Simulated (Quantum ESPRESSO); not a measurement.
```
BiCs2LiCl6
1.0
    0.00000     5.37776     5.37776
    5.37776     0.00000     5.37776
    5.37776     5.37776     0.00000
Cs Li Bi Cl
2 1 1 6
Direct
  0.75000   0.75000   0.75000
  0.25000   0.25000   0.25000
  0.50000   0.50000   0.50000
  0.00000   0.00000   0.00000
  0.74627   0.25373   0.25373
  0.25373   0.74627   0.74627
  0.25373   0.74627   0.25373
  0.74627   0.25373   0.74627
  0.25373   0.25373   0.74627
  0.74627   0.74627   0.25373
```
The geometry is a computed Materials Project entry, not a measured one. It is Cs2LiBiCl6 in Fm-3m; whether this form has been observed was not checked. Stability against distortions was not tested.

A lattice sum over point charges, one formal value an element (Cs +1, Li +1, Bi +3, Cl -1), with no Sternheimer factor, costs far less than a self-consistent run. Taken along the main axis of each site's self-consistent tensor, it gives:

```csv
site,"V along that axis, point charges (a.u.)"
"Cl (atoms 5, 6, 7, 8, 9, 10)",0.039
```

Task: How do the values of PBE PAW (JTH datasets; density from pw.x of a modified build of Quantum ESPRESSO, gradients reconstructed from it by a script) compare?

Result: 
| site | Vzz, PAW (a.u.) | PAW over point charges |
|---|---|---|
| Cl | 1.094 | 28 |
  Cores are frozen. Against all-electron runs on small test molecules, this scheme's |Vzz| missed by −3 to −9 % on Cl.
